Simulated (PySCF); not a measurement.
(Z)-pent-2-enenitrile (C5H7N), SMILES CC/C=C\C#N. Atoms are numbered in the order given.

```xyz
13

C     -2.2798     0.6274     0.5402
C     -1.2667    -0.4227     0.0622
C     -0.3614     0.1044    -1.0062
C      0.9788     0.2110    -0.9349
C      1.7384    -0.1944     0.2082
N      2.3636    -0.5191     1.1321
H     -1.7683     1.4916     0.9916
H     -2.8978     0.9993    -0.2933
H     -2.9565     0.1994     1.2954
H     -0.6719    -0.7939     0.9112
H     -1.8150    -1.2912    -0.3469
H     -0.8426     0.4534    -1.9276
H      1.5511     0.6216    -1.7717
```
Charge 0, spin multiplicity 1.

The structure is a stationary point at B3LYP-D3(BJ)/def2-SVP. The values are those of a single conformer.

The numbers are results of PBE/pcSseg-1 (PySCF), not measurements.

GIAO shieldings, no solvent; atoms listed in one row are averaged. δ = σ(ref) − σ: ¹³C against TMS (σ = 182.0 ppm); ¹⁵N against NH3 (σ = 267.0 ppm); ¹H against TMS (σ = 31.49 ppm), references at their B3LYP-D3(BJ)/def2-TZVP geometries, non-relativistic.

```json
[
 {"nucleus": "¹³C", "atoms": "C3", "count": "1", "δ (ppm)": "167.0"},
 {"nucleus": "¹³C", "atoms": "C5", "count": "1", "δ (ppm)": "120.9"},
 {"nucleus": "¹³C", "atoms": "C4", "count": "1", "δ (ppm)": "106.5"},
 {"nucleus": "¹³C", "atoms": "C2", "count": "1", "δ (ppm)": "34.2"},
 {"nucleus": "¹³C", "atoms": "C1", "count": "1", "δ (ppm)": "17.9"},
 {"nucleus": "¹⁵N", "atoms": "N6", "count": "1", "δ (ppm)": "331.0"},
 {"nucleus": "¹H", "atoms": "H12", "count": "1", "δ (ppm)": "6.72"},
 {"nucleus": "¹H", "atoms": "H13", "count": "1", "δ (ppm)": "5.49"},
 {"nucleus": "¹H", "atoms": "H10", "count": "1", "δ (ppm)": "3.14"},
 {"nucleus": "¹H", "atoms": "H11", "count": "1", "δ (ppm)": "2.50"},
 {"nucleus": "¹H", "atoms": "H7, H8, H9", "count": "3", "δ (ppm)": "1.42"}
]
```
